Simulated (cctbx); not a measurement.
# Which space group?

Cell: a = 6.4730 Å, b = 6.5290 Å, c = 9.1500 Å, α = 89.73°, β = 88.72°, γ = 88.91°. Expected content of the cell: Er4 Zn2 Co2 S12.

Simulated single-crystal data (cctbx): Mo Kα, λ = 0.71073 Å, to d = 0.6 Å, 80 % of the full sphere, strongest reflection 40000 counts, noise from counting, a 4 % proportional error and a noise floor of 4 counts (s.d.); no absorption, some extinction.

Tests on the unmerged data give:

```text
5964 reflections to d = 0.600 A
centring   violations  <I/sigma> of those
    A       1876 of  2997      9.3
    B       1953 of  2967      9.6
    C       1253 of  3004      4.6
    I       1366 of  2980      4.9
    R       2495 of  3956      9.4
    F       2541 of  4484      7.9
Laue class    unique    Rint  (classes that these axes allow; Friedel mates merged)
P -1             3583   0.028
space group    extra absences  I>4sigma  <I/sigma>
P 1                     0          0         -  acentric
P -1                    0          0         -  centric
Wilson B = 0.91 A^2   <|E^2-1|> = 1.267 (0.968 centric, 0.736 acentric)   E^2>4: 10.0 %
shell (A)         n   <I/sigma>
 9.15 - 1.20    450     13.4
 1.20 - 0.95    446     11.8
 0.95 - 0.83    443     12.4
 0.83 - 0.76    444     11.1
 0.76 - 0.70    448     11.3
 0.70 - 0.66    443      9.6
 0.66 - 0.63    463     10.3
 0.63 - 0.60    446      9.5
```

**Question.** What are the lattice type, the Laue class and the likely space group?

Every centring test has many violations, so the lattice is primitive.

Only P -1 fits these axes (Rint 0.028); a search for a hidden higher lattice was not made.

2 settings pass the absence test. No glide or screw absences show, which leaves P 1 and P -1.

⟨|E²−1|⟩ = 1.267 is above even the centric ideal, a mark of pseudo-translation (a class of systematically weak reflections). The Wilson B of 0.91 Å² means U ≈ 0.0115 Å².

The true group is P-1 (no. 2), Laue class -1, centrosymmetric. The tables only narrow the choice to the tied entries; cell content, site symmetry and trial solutions must settle it.

The model is made up (kin elements in a known structure type, no relaxation), so it says nothing on whether the phase exists.

Run time: 0.31 s on 1 thread of Intel Xeon Platinum 8259CL at 2.50GHz (Skylake/Cascade Lake), shared host (cctbx, space-group search, Er2ZnCoS6).

[Logs are printed without paths, hosts, clocks, repeated set-up lines and the standing remarks that a program may print on its own settings, such as how far it seeks lower states.]
